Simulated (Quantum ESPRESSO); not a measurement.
# SiC(10-10), H on both faces: a series in the number of layers, part 6 of 11

What law, if any, do the results for SiC(10-10), H on both faces follow against the number of layers?

Quantum ESPRESSO 7.5; plane-wave DFT, PBE, GBRV ultrasoft pseudopotentials.

So far. Step 4 (Relaxation with pw.x, 2 layers): The relaxation lowers the energy by 4 meV an atom. Step 8 (Potential by pp.x, 2 layers): The slope in the vacuum is 0.100 eV/Å for an applied 0.10 V/Å, as it should be.

### 10. Bands along a path, 2 layers

Bands along a path place the edges.

m0.bands.in reads:

```
&control
  prefix = 'm0.bands'
  outdir = './out'
  pseudo_dir = './pseudo'
  calculation = 'bands'
  tefield = .true.
  dipfield = .true.
/
&system
  ibrav = 0
  nat = 12
  ntyp = 3
  ecutwfc = 40
  ecutrho = 200
  occupations = 'smearing'
  smearing = 'fd'
  degauss = 0.002
  edir = 3
  emaxpos = 0.97
  eopreg = 0.04
  eamp = 0.0
  nbnd = 24
/
&electrons
  conv_thr = 1e-07
  mixing_beta = 0.4
  electron_maxstep = 120
  mixing_mode = 'local-TF'
/
ATOMIC_SPECIES
  H   1.0080  h_pbe_v1.4.uspp.F.UPF
  Si  28.0850  si_pbe_v1.uspp.F.UPF
  C   12.0110  c_pbe_v1.2.uspp.F.UPF
CELL_PARAMETERS angstrom
  3.09138715100000 0.00000000000000 0.00000000000000
  0.00000000000000 5.07286053700000 0.00000000000000
  0.00000000000000 0.00000000000000 22.34554347828724
ATOMIC_POSITIONS crystal
  H   0.500000000000 0.411977996600 0.357094811700
  H   0.500000000000 0.943008944000 0.374886000700
  Si  0.500000000000 0.500759623400 0.421271191100
  C   0.500000000000 0.872738144600 0.421759761600
  Si  0.000000000000 -0.000154633500 0.459970253400
  C   0.000000000000 0.373561331300 0.460134266700
  Si  0.000000000000 0.499845366500 0.540029746600
  C   0.000000000000 0.873561331300 0.539865733300
  Si  0.500000000000 0.000759623400 0.578728808900
  C   0.500000000000 0.372738144600 0.578240238400
  H   0.500000000000 0.443008944000 0.625113999300
  H   0.500000000000 0.911977996600 0.642905188300
K_POINTS crystal_b
5
  0.0000000000 0.0000000000 0.0000000000 10
  0.5000000000 0.0000000000 0.0000000000 10
  0.5000000000 0.5000000000 0.0000000000 10
  0.0000000000 0.5000000000 0.0000000000 10
  0.0000000000 0.0000000000 0.0000000000 1
```

Launch:

```sh
> cp -r out/m0.f0.save out/m0.bands.save
> cp out/m0.f0.xml out/m0.bands.xml
> OMP_NUM_THREADS=1 mpirun -n 4 pw.x -nk 4 -in m0.bands.in > m0.bands.out
```

Log:

```text
[banner, memory and clock lines left out]
Program PWSCF v.7.5 starts

          URL

     Presently no symmetry can be used with electric field

     Atomic positions and unit cell read from directory:
     ./out/m0.bands.save/

     G-vector sticks info

     bravais-lattice index     =            0
     lattice parameter (alat)  =       5.8419  a.u.
     unit-cell volume          =    2364.7969 (a.u.)^3
     number of atoms/cell      =           12
     number of atomic types    =            3
     number of electrons       =        36.00
     number of Kohn-Sham states=           24
     kinetic-energy cutoff     =      40.0000  Ry
     charge density cutoff     =     200.0000  Ry
     Exchange-correlation= SLA  PW   PBE  PBE
                           (   1   4   3   4   0   0   0)

     celldm(1)=   5.841875  celldm(2)=   0.000000  celldm(3)=   0.000000
     celldm(4)=   0.000000  celldm(5)=   0.000000  celldm(6)=   0.000000

     crystal axes: (cart. coord. in units of alat)
               a(1) = (   1.000000   0.000000   0.000000 )
               a(2) = (   0.000000   1.640966   0.000000 )
               a(3) = (   0.000000   0.000000   7.228323 )

     reciprocal axes: (cart. coord. in units 2 pi/alat)
               b(1) = (  1.000000  0.000000  0.000000 )
               b(2) = (  0.000000  0.609397  0.000000 )
               b(3) = (  0.000000  0.000000  0.138345 )

     PseudoPot. # 1 for H  read from file:
     ./pseudo/h_pbe_v1.4.uspp.F.UPF
     Pseudo is Ultrasoft, Zval =  1.0
     Generated by new atomic code, or converted to UPF format
     Using radial grid of  615 points,  2 beta functions with:
                l(1) =   0
                l(2) =   0
     Q(r) pseudized with  8 coefficients,  rinner =    0.700

     PseudoPot. # 2 for Si read from file:
     ./pseudo/si_pbe_v1.uspp.F.UPF
     Pseudo is Ultrasoft + core correction, Zval =  4.0
     Generated by new atomic code, or converted to UPF format
     Using radial grid of  899 points,  6 beta functions with:
                l(1) =   0
                l(2) =   0
                l(3) =   1
                l(4) =   1
                l(5) =   2
                l(6) =   2
     Q(r) pseudized with  8 coefficients,  rinner =    0.900   0.900   0.900
                                                       0.900   0.900

     PseudoPot. # 3 for C  read from file:
     ./pseudo/c_pbe_v1.2.uspp.F.UPF
     Pseudo is Ultrasoft + core correction, Zval =  4.0
     Generated by new atomic code, or converted to UPF format
     Using radial grid of  721 points,  4 beta functions with:
                l(1) =   0
                l(2) =   0
                l(3) =   1
                l(4) =   1
     Q(r) pseudized with  8 coefficients,  rinner =    1.100   1.100   1.100

     atomic species   valence    mass     pseudopotential
     H                 1.00     1.00800     H ( 1.00)
     Si                4.00    28.08500     Si( 1.00)
     C                 4.00    12.01100     C ( 1.00)

     No symmetry found

   Cartesian axes

     site n.     atom                  positions (alat units)
         1        H      tau(   1) = (   0.5000000   0.6760418   2.5811965  )
         2        H      tau(   2) = (   0.5000000   1.5474454   2.7097969  )
         3        Si     tau(   3) = (   0.5000000   0.8217294   3.0450841  )
         4        C      tau(   4) = (   0.5000000   1.4321334   3.0486156  )
         5        Si     tau(   5) = (   0.0000000  -0.0002537   3.3248134  )
         6        C      tau(   6) = (   0.0000000   0.6130014   3.3259989  )
         7        Si     tau(   7) = (   0.0000000   0.8202291   3.9035092  )
         8        C      tau(   8) = (   0.0000000   1.4334843   3.9023237  )
         9        Si     tau(   9) = (   0.5000000   0.0012465   4.1832385  )
        10        C      tau(  10) = (   0.5000000   0.6116505   4.1797070  )
        11        H      tau(  11) = (   0.5000000   0.7269625   4.5185256  )
        12        H      tau(  12) = (   0.5000000   1.4965247   4.6471261  )

     number of k points=    41  Fermi-Dirac smearing, width (Ry)=  0.0020
                       cart. coord. in units 2pi/alat
        k(    1) = (   0.0000000   0.0000000   0.0000000), wk =   0.0487805
        k(    2) = (   0.0500000   0.0000000   0.0000000), wk =   0.0487805
        k(    3) = (   0.1000000   0.0000000   0.0000000), wk =   0.0487805
        k(    4) = (   0.1500000   0.0000000   0.0000000), wk =   0.0487805
        k(    5) = (   0.2000000   0.0000000   0.0000000), wk =   0.0487805
        k(    6) = (   0.2500000   0.0000000   0.0000000), wk =   0.0487805
        k(    7) = (   0.3000000   0.0000000   0.0000000), wk =   0.0487805
        k(    8) = (   0.3500000   0.0000000   0.0000000), wk =   0.0487805
        k(    9) = (   0.4000000   0.0000000   0.0000000), wk =   0.0487805
        k(   10) = (   0.4500000   0.0000000   0.0000000), wk =   0.0487805
        k(   11) = (   0.5000000   0.0000000   0.0000000), wk =   0.0487805
        k(   12) = (   0.5000000   0.0304699   0.0000000), wk =   0.0487805
        k(   13) = (   0.5000000   0.0609397   0.0000000), wk =   0.0487805
        k(   14) = (   0.5000000   0.0914096   0.0000000), wk =   0.0487805
        k(   15) = (   0.5000000   0.1218794   0.0000000), wk =   0.0487805
        k(   16) = (   0.5000000   0.1523493   0.0000000), wk =   0.0487805
        k(   17) = (   0.5000000   0.1828192   0.0000000), wk =   0.0487805
        k(   18) = (   0.5000000   0.2132890   0.0000000), wk =   0.0487805
        k(   19) = (   0.5000000   0.2437589   0.0000000), wk =   0.0487805
        k(   20) = (   0.5000000   0.2742288   0.0000000), wk =   0.0487805
        k(   21) = (   0.5000000   0.3046986   0.0000000), wk =   0.0487805
        k(   22) = (   0.4500000   0.3046986   0.0000000), wk =   0.0487805
        k(   23) = (   0.4000000   0.3046986   0.0000000), wk =   0.0487805
        k(   24) = (   0.3500000   0.3046986   0.0000000), wk =   0.0487805
        k(   25) = (   0.3000000   0.3046986   0.0000000), wk =   0.0487805
        k(   26) = (   0.2500000   0.3046986   0.0000000), wk =   0.0487805
        k(   27) = (   0.2000000   0.3046986   0.0000000), wk =   0.0487805
        k(   28) = (   0.1500000   0.3046986   0.0000000), wk =   0.0487805
        k(   29) = (   0.1000000   0.3046986   0.0000000), wk =   0.0487805
        k(   30) = (   0.0500000   0.3046986   0.0000000), wk =   0.0487805
        k(   31) = (   0.0000000   0.3046986   0.0000000), wk =   0.0487805
        k(   32) = (   0.0000000   0.2742288   0.0000000), wk =   0.0487805
        k(   33) = (   0.0000000   0.2437589   0.0000000), wk =   0.0487805
[...]
-13.4700 -13.0972 -12.7697 -11.7339  -8.8332  -8.7391  -8.6241  -7.1689
    -6.7168  -6.0667  -5.9410  -5.5121  -5.0492  -4.8122  -4.3901  -3.7348
    -3.4481  -3.3837   2.4644   2.6148   2.8913   3.5618   4.1665   4.7361

          k = 0.5000 0.1219 0.0000 ( 10132 PWs)   bands (ev):

   -13.4002 -13.0560 -12.7514 -11.8060  -8.9483  -8.8608  -8.8071  -7.4054
    -6.7229  -5.9346  -5.7062  -5.4415  -4.8497  -4.6101  -4.3621  -3.5277
    -3.5085  -3.4814   2.5540   2.6691   2.9563   3.3414   4.3630   4.6837

          k = 0.5000 0.1523 0.0000 ( 10092 PWs)   bands (ev):

   -13.3118 -13.0064 -12.7327 -11.9029  -9.0273  -8.9955  -8.9883  -7.6548
    -6.7019  -5.9410  -5.3513  -5.3143  -4.7569  -4.4445  -4.1978  -3.6952
    -3.4827  -3.2989   2.6628   2.7008   3.0245   3.1056   4.5522   4.6821

          k = 0.5000 0.1828 0.0000 ( 10130 PWs)   bands (ev):

   -13.2056 -12.9513 -12.7169 -12.0235  -9.1519  -9.1302  -9.0603  -7.9035
    -6.6545  -5.9673  -5.2423  -4.9084  -4.7433  -4.3586  -3.9357  -3.8774
    -3.4251  -3.1396   2.7013   2.7840   2.9050   3.0736   4.6559   4.6957

          k = 0.5000 0.2133 0.0000 ( 10120 PWs)   bands (ev):

   -13.0832 -12.8940 -12.7077 -12.1637  -9.2867  -9.2529  -9.0446  -8.1422
    -6.5845  -6.0181  -5.1154  -4.7350  -4.5067  -4.3593  -4.0635  -3.6622
    -3.3177  -3.0604   2.6791   2.7789   2.9036   3.0665   4.5090   4.5849

          k = 0.5000 0.2438 0.0000 ( 10122 PWs)   bands (ev):

   -12.9464 -12.8386 -12.7086 -12.3176  -9.3846  -9.3531  -8.9825  -8.3643
    -6.4967  -6.0931  -4.9720  -4.7057  -4.4154  -4.2889  -4.0827  -3.4229
    -3.2079  -3.0826   2.6580   2.7488   2.9783   2.9921   4.3995   4.4281

          k = 0.5000 0.2742 0.0000 ( 10132 PWs)   bands (ev):

   -12.7977 -12.7891 -12.7222 -12.4785  -9.4405  -9.4219  -8.8784  -8.5643
    -6.3967  -6.1869  -4.8135  -4.6517  -4.4952  -4.4622  -3.7408  -3.2465
    -3.2122  -3.1425   2.6678   2.8095   2.8451   3.0026   4.2702   4.4148

          k = 0.5000 0.3047 0.0000 ( 10124 PWs)   bands (ev):

   -12.7494 -12.7494 -12.6403 -12.6403  -9.4524  -9.4524  -8.7373  -8.7373
    -6.2909  -6.2909  -4.6424  -4.6424  -4.5785  -4.5784  -3.4387  -3.4387
    -3.1513  -3.1513   2.7302   2.7302   2.9201   2.9201   4.2867   4.2867

          k = 0.4500 0.3047 0.0000 ( 10154 PWs)   bands (ev):

   -12.9840 -12.9840 -12.5274 -12.5274  -9.4090  -9.4090  -8.6039  -8.6038
    -6.3310  -6.3310  -4.7444  -4.7444  -4.4203  -4.4203  -3.4912  -3.4912
    -3.1395  -3.1395   2.7447   2.7447   2.9666   2.9666   4.3402   4.3403

          k = 0.4000 0.3047 0.0000 ( 10146 PWs)   bands (ev):

   -13.3240 -13.3240 -12.5263 -12.5263  -9.2492  -9.2492  -8.2808  -8.2808
    -6.4047  -6.4047  -4.8386  -4.8386  -4.1863  -4.1863  -3.6083  -3.6083
    -3.1344  -3.1344   2.7985   2.7985   3.0971   3.0971   4.4938   4.4939

          k = 0.3500 0.3047 0.0000 ( 10118 PWs)   bands (ev):

   -13.6780 -13.6780 -12.6525 -12.6525  -9.0008  -9.0008  -7.8860  -7.8860
    -6.4090  -6.4090  -4.9022  -4.9022  -3.9652  -3.9652  -3.7150  -3.7150
    -3.1617  -3.1617   2.9058   2.9058   3.2954   3.2954   4.6840   4.6841

          k = 0.3000 0.3047 0.0000 ( 10112 PWs)   bands (ev):

   -14.0145 -14.0145 -12.8469 -12.8469  -8.7821  -8.7821  -7.4928  -7.4928
    -6.2509  -6.2509  -4.9083  -4.9083  -3.9434  -3.9434  -3.6262  -3.6262
    -3.2176  -3.2176   3.0788   3.0789   3.5144   3.5144   4.7444   4.7445

          k = 0.2500 0.3047 0.0000 ( 10092 PWs)   bands (ev):

   -14.3157 -14.3157 -13.0591 -13.0591  -8.6886  -8.6886  -7.1363  -7.1363
    -5.9227  -5.9227  -4.8351  -4.8351  -3.9703  -3.9703  -3.4685  -3.4685
    -3.2737  -3.2737   3.3152   3.3153   3.6472   3.6472   4.6740   4.6740

          k = 0.2000 0.3047 0.0000 ( 10084 PWs)   bands (ev):

   -14.5713 -14.5713 -13.2574 -13.2574  -8.7054  -8.7054  -6.8787  -6.8787
    -5.4764  -5.4764  -4.7417  -4.7417  -3.8240  -3.8240  -3.4307  -3.4307
    -3.2394  -3.2394   3.5630   3.5630   3.6111   3.6111   4.5307   4.5308

          k = 0.1500 0.3047 0.0000 ( 10084 PWs)   bands (ev):

   -14.7749 -14.7749 -13.4239 -13.4239  -8.7702  -8.7702  -6.7523  -6.7523
    -5.0372  -5.0372  -4.6369  -4.6369  -3.5411  -3.5411  -3.4132  -3.4132
    -3.1197  -3.1197   3.4186   3.4186   3.7238   3.7240   4.3504   4.3506

          k = 0.1000 0.3047 0.0000 ( 10066 PWs)   bands (ev):

   -14.9225 -14.9225 -13.5483 -13.5482  -8.8383  -8.8383  -6.7109  -6.7109
    -4.9145  -4.9144  -4.2917  -4.2917  -3.4893  -3.4893  -3.2285  -3.2285
    -2.8363  -2.8363   3.1259   3.1259   3.6646   3.6648   4.2084   4.2087

          k = 0.0500 0.3047 0.0000 ( 10054 PWs)   bands (ev):

   -15.0120 -15.0120 -13.6248 -13.6248  -8.8863  -8.8863  -6.7038  -6.7038
    -4.9240  -4.9240  -4.0169  -4.0169  -3.3813  -3.3813  -3.1738  -3.1737
    -2.4938  -2.4938   2.8001   2.8001   3.5215   3.5216   4.1144   4.1147

          k = 0.0000 0.3047 0.0000 ( 10048 PWs)   bands (ev):

   -15.0420 -15.0420 -13.6507 -13.6506  -8.9033  -8.9033  -6.7041  -6.7041
    -4.9325  -4.9325  -3.9476  -3.9476  -3.2935  -3.2935  -3.1648  -3.1648
    -2.3530  -2.3530   2.6521   2.6521   3.4566   3.4567   4.0760   4.0763

          k = 0.0000 0.2742 0.0000 ( 10068 PWs)   bands (ev):

   -15.2485 -14.8214 -13.8179 -13.4693  -9.0535  -8.7356  -6.9203  -6.5117
    -5.3440  -4.5964  -4.1787  -3.6804  -3.4387  -3.3009  -3.1413  -2.9963
    -2.4742  -2.2266   2.5374   2.6598   3.4072   3.5293   3.9589   4.1726

          k = 0.0000 0.2438 0.0000 ( 10074 PWs)   bands (ev):

   -15.4373 -14.5963 -13.9609 -13.2797  -9.1812  -8.5574  -7.1629  -6.3486
    -5.7299  -4.7327  -3.9907  -3.5741  -3.4678  -3.3797  -2.9857  -2.8118
    -2.5872  -2.0980   2.3934   2.5753   3.3271   3.5057   4.0038   4.1159

          k = 0.0000 0.2133 0.0000 ( 10065 PWs)   bands (ev):

   -15.6066 -14.4064 -14.0405 -13.0875  -9.2819  -8.3812  -7.4321  -6.2389
    -6.0599  -5.0310  -3.7843  -3.6975  -3.3172  -3.2859  -2.8353  -2.6851
    -2.6377  -1.9706   2.2930   2.4591   3.2022   3.3754   4.0395   4.0423

          k = 0.0000 0.1828 0.0000 ( 10069 PWs)   bands (ev):

   -15.7550 -14.3727 -13.9380 -12.8989  -9.3518  -8.2462  -7.6957  -6.3191
    -6.2420  -5.2488  -3.8074  -3.7843  -3.2248  -2.9811  -2.8029  -2.6580
    -2.4973  -1.8479   2.2722   2.3463   3.0674   3.2345   3.9153   3.9415

          k = 0.0000 0.1523 0.0000 ( 10087 PWs)   bands (ev):

   -15.8816 -14.4442 -13.7094 -12.7213  -9.3877  -8.3064  -7.7954  -6.5065
    -6.4098  -5.3100  -3.9023  -3.8368  -3.1890  -2.8774  -2.6497  -2.5204
    -2.3955  -1.7341   2.2513   2.3359   2.9488   3.1109   3.7830   3.8445

          k = 0.0000 0.1219 0.0000 ( 10081 PWs)   bands (ev):

   -15.9859 -14.5235 -13.4600 -12.5624  -9.3887  -8.5793  -7.7028  -6.6821
    -6.6289  -5.2636  -3.9813  -3.8885  -3.2065  -2.9442  -2.3915  -2.3609
    -2.3227  -1.6331   2.1782   2.4562   2.8701   3.0115   3.6776   3.7597

          k = 0.0000 0.0914 0.0000 ( 10059 PWs)   bands (ev):

   -16.0675 -14.5903 -13.2230 -12.4302  -9.3582  -8.8789  -7.5911  -6.9718
    -6.6940  -5.1864  -4.0435  -3.9289  -3.2633  -2.9976  -2.2822  -2.2679
    -2.1347  -1.5493   2.1256   2.5532   2.8851   2.9371   3.6019   3.6914

          k = 0.0000 0.0609 0.0000 ( 10053 PWs)   bands (ev):

   -16.1259 -14.6396 -13.0224 -12.3312  -9.3073  -9.1353  -7.5107  -7.2252
    -6.7137  -5.1163  -4.0883  -3.9562  -3.3341  -3.0364  -2.2271  -2.1989
    -1.9768  -1.4862   2.0901   2.5632   2.8858   3.0173   3.5519   3.6406

          k = 0.0000 0.0305 0.0000 ( 10077 PWs)   bands (ev):

   -16.1611 -14.6697 -12.8849 -12.2702  -9.3095  -9.2577  -7.4677  -7.4018
    -6.7091  -5.0698  -4.1154  -3.9713  -3.3911  -3.0599  -2.2013  -2.1466
    -1.8852  -1.4471   2.0693   2.5465   2.8555   3.1564   3.5231   3.6079

          k = 0.0000 0.0000 0.0000 ( 10081 PWs)   bands (ev):

   -16.1728 -14.6798 -12.8355 -12.2496  -9.3716  -9.2366  -7.4660  -7.4549
    -6.7041  -5.0536  -4.1244  -3.9760  -3.4128  -3.0677  -2.1924  -2.1288
    -1.8554  -1.4338   2.0624   2.5387   2.8455   3.2138   3.5136   3.5960

     XML data file, pseudopotentials, collected wavefunctions

                                        0.00s GPU  (     694 calls)
[key lines of the parts left out:]
Dipole field          0.0000 Ry au,
```

The job ended after 53 s (4 MPI ranks of Arm Neoverse V1, shared host; peak memory 0.45 GiB; 3.5 min of CPU time).

Read from the output:

- dipole along the normal: 0 e·Å
- valence top, on the run's zero: -1.434 eV
- conduction bottom, on the run's zero: 2.031 eV
- gap by band count: 3.465 eV

Band numbers count within the set of bands kept for display. Electronic bands along the path, in eV, zero at the highest filled level of the SCF mesh; v1 is the highest filled band, c1 the lowest empty one:

```
  point     v4     v3     v2     v1    c1    c2    c3    c4
      Γ  -0.76  -0.70  -0.42   0.00  3.50  3.97  4.28  4.65
halfway  -2.37  -1.84  -1.03  -0.91  3.58  4.19  4.97  5.50
      X  -2.89  -2.71  -1.94  -1.74  3.78  3.93  4.23  5.26
halfway  -2.76  -2.26  -2.05  -1.87  4.10  4.13  4.46  4.54
      S  -2.01  -2.01  -1.72  -1.72  4.16  4.16  4.35  4.35
halfway  -2.03  -2.03  -1.84  -1.84  4.75  4.75  5.08  5.08
      Y  -1.73  -1.73  -0.92  -0.92  4.09  4.09  4.89  4.89
halfway  -1.22  -1.09  -0.96  -0.30  3.68  3.77  4.38  4.54
      Γ  -0.76  -0.70  -0.42   0.00  3.50  3.97  4.28  4.65
```

Along this path the valence top lies at Γ and the conduction bottom between Γ and X.

[end of part 6 of 11]

[Logs are printed without paths, hosts, clocks, repeated set-up lines and the standing remarks that a program may print on its own settings, such as how far it seeks lower states.]

[Hosts, paths, dates, database ids (printed as entryN), source tags and the programs' standing remarks are cut or masked in the printed files.]

[Maps of the electrostatic potential energy from the unnamed code leave out the sawtooth potential of an applied field or a dipole correction, so their vacuum need not be flat; planar profiles and work functions include it.]
